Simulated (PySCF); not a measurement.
Gas-phase reaction: 2 SiHCl + 6 H = 2 SiH4 + Cl2

Computed with PySCF (xtb for GFN2) and rigid-rotor harmonic-oscillator thermochemistry at 1 bar. † marks an energy on the PBE0/def2-TZVP geometry and frequencies; other levels use their own. MP2 and CCSD(T) freeze the core. 6-31G* has spherical d functions here. Open shells (unrestricted): H (multiplicity 2); the rest are closed-shell singlets. GFN2 has no spin-polarisation term. SiHCl: computed as isolated molecules; such fragments, hydroxides, amides, oligomers or adducts are transient or little studied in the gas. MP2 isn't extrapolated to the basis-set limit. CCSD(T) isn't extrapolated to the basis-set limit.

```tsv
level	ΔH°(298 K), kJ
CCSD(T)/def2-SVP†	-1300
GFN2-xTB	?
HF/6-31G*	-1026
HF/def2-TZVP†	?
MP2/def2-TZVPP†	-1292
PBE0/def2-SVP†	-1308
PBE0/def2-TZVP	-1324
LDA/def2-TZVP†	-1464
ωB97M-V/def2-TZVP†	?
ωB97X-V/def2-TZVP†	?
```

Some entries are withheld; supply them.


- GFN2-xTB, ΔH°(298 K), kJ: -1729
- HF/def2-TZVP†, ΔH°(298 K), kJ: -1063
- ωB97M-V/def2-TZVP†, ΔH°(298 K), kJ: -1343
- ωB97X-V/def2-TZVP†, ΔH°(298 K), kJ: -1374
